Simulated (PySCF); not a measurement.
Au(CNMe) (C₂H₃AuN), SMILES [C-](->[Au+])#[N+]C, charge +1, multiplicity 1. Geometry optimised at r2SCAN-D4/def2-SVP. The spin state was assumed, not searched. The isomer is the one that the SMILES or the coordinates give; other isomers of the formula were not compared. The def2 effective core potentials stand for the cores of Au; spin–orbit coupling is left out.

Computed equilibrium geometry at r2SCAN-D4/def2-SVP (PySCF confirms it by a frequency run) as Cartesian coordinates in Å, and its point group:
point group C3v.
```xyz
7

Au     0.0000     0.0000    -0.7354
C      0.0000     0.0000     3.7449
N      0.0000     0.0000     2.3289
C      0.0000     0.0000     1.1699
H     -0.9009    -0.5202     4.1012
H      0.0000     1.0403     4.1012
H      0.9009    -0.5202     4.1012
```
Charge +1, spin multiplicity 1.
